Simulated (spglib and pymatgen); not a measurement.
AlCr$_{4}$CuS$_{8}$ in F-43m

```cif
data_Al4Cr16Cu4S32
_chemical_formula_sum 'Al4 Cr16 Cu4 S32'
_space_group_name_H-M_alt 'F-43m'
_space_group_IT_number 216
_space_group_name_Hall 'F -4 2 3'
_cell_length_a 9.98066
_cell_length_b 9.98066
_cell_length_c 9.98066
_cell_angle_alpha 90.000
_cell_angle_beta 90.000
_cell_angle_gamma 90.000
loop_
_atom_site_label
_atom_site_type_symbol
_atom_site_symmetry_multiplicity
_atom_site_Wyckoff_symbol
_atom_site_fract_x
_atom_site_fract_y
_atom_site_fract_z
_atom_site_occupancy
Al1 Al 4 b 0.50000 0.50000 0.50000 1
Cr1 Cr 16 e 0.87860 0.87860 0.87860 1
Cu1 Cu 4 c 0.25000 0.25000 0.25000 1
S1 S 16 e 0.11629 0.11629 0.11629 1
S2 S 16 e 0.63289 0.63289 0.63289 1
```

**Question.** Decompose the zone-centre vibrations into irreducible representations and say which are IR or Raman active.

**Answer.** Point group -43m, 14 atoms in the primitive cell, 42 modes. Γ = 3A1 + 3E + 3T1 + 8T2. Acoustic: T2. IR active: 7T2. Raman active: 3A1 + 3E + 7T2. Silent: 3T1. (Labels as in phonopy's character tables, standard setting.)

**Question.** State what symmetry allows for the dielectric, piezoelectric and elastic tensors.

**Answer.** 
| Property | Value |
|---|---|
| Point group | -43m |
| Centre of inversion | no |
| Chiral (Sohncke) group | no |
| Spontaneous polarisation | forbidden |
| Dielectric tensor | 1 independent; non-zero ε11, ε22, ε33 |
| Piezoelectric tensor | 1 independent; non-zero d14, d25, d36 |
| Elastic tensor | 3 independent; non-zero C11, C12, C13, C22, C23, C33, C44, C55, C66 |

(Cartesian frame: a along x, b in the xy plane; Voigt indices.)

The structure is the DFT-relaxed one (GGA, GGA+U or r2SCAN) of Materials Project entry mp-1228960. Worked out with spglib and pymatgen to 0.01 Å.
